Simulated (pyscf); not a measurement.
7 gas-phase steps of one pattern: four-centre exchange on the singlet surface, Br–H + Ge–O or Cl–H + Ge–O or Cl–H + O–Si or F–H + O–Si broken and Br–Ge + H–O or Cl–Ge + H–O or Cl–Si + H–O or F–Si + H–O formed. PySCF, gas phase, ωB97X-D3(BJ)/def2-SVP geometries. Electronic energies in kJ/mol, from the separated reactants; ΔE‡ at ωB97M-D3(BJ)/def2-TZVP, beside the barrier at PBE/def2-TZVP on the same structures. Rows were drawn at random from the steps of this pattern with a verified saddle, stable references and no exit in the data more than 5 kcal/mol lower.

```json
[
 {"row": "1", "step": "H₃Si–O–GeH₃ + HBr → HO–SiH₃ + H₃Ge–Br", "ΔE‡(PBE)": "30.7", "ΔE‡": "40.9"},
 {"row": "2", "step": "HCl + HO–GeH₂–Cl -> Cl–GeH₂–Cl + H₂O", "ΔE‡(PBE)": "41.6", "ΔE‡": "56.2"},
 {"row": "3", "step": "HF + HO–Si(F)(F)–F → F–Si(F)(F)–F + H₂O", "ΔE‡(PBE)": "51.3", "ΔE‡": "?"},
 {"row": "4", "step": "HCl + HO–Ge(Cl)(Cl)–Cl → Cl–Ge(Cl)(Cl)–Cl + H₂O", "ΔE‡(PBE)": "53.0", "ΔE‡": "69.8"},
 {"row": "5", "step": "F–SiH(F)–O–SiH₃ + HF -> F–SiH(F)–F + HO–SiH₃", "ΔE‡(PBE)": "51.8", "ΔE‡": "65.0"},
 {"row": "6", "step": "HO–Si(OH)(OH)–OH + HCl → HO–Si(OH)(OH)–Cl + H₂O", "ΔE‡(PBE)": "56.0", "ΔE‡": "67.2"},
 {"row": "7", "step": "HCl + HO–Si(Cl)(Cl)–Cl → Cl–Si(Cl)(Cl)–Cl + H₂O", "ΔE‡(PBE)": "93.6", "ΔE‡": "110.3"}
]
```

**Question.** From a straight line through the complete rows, estimate the missing barrier and say how far the line can be trusted.

**Answer.** Over the 6 complete rows the means are +54.4 (ΔE‡(PBE)) and 68.2 (ΔE‡); least squares gives b = 1.08 and a = 9.4 kJ/mol, with residuals of 2.0 kJ/mol (root mean square; largest 3.2, row 4). For row 3: 9.4 + 1.08 × (+51.3) = 64.8 kJ/mol. The computed barrier is 64.8 kJ/mol, on the line. The line follows the complete rows closely. Each barrier is that of the saddle found. Elements up to Kr have no core potential and no relativistic terms here.
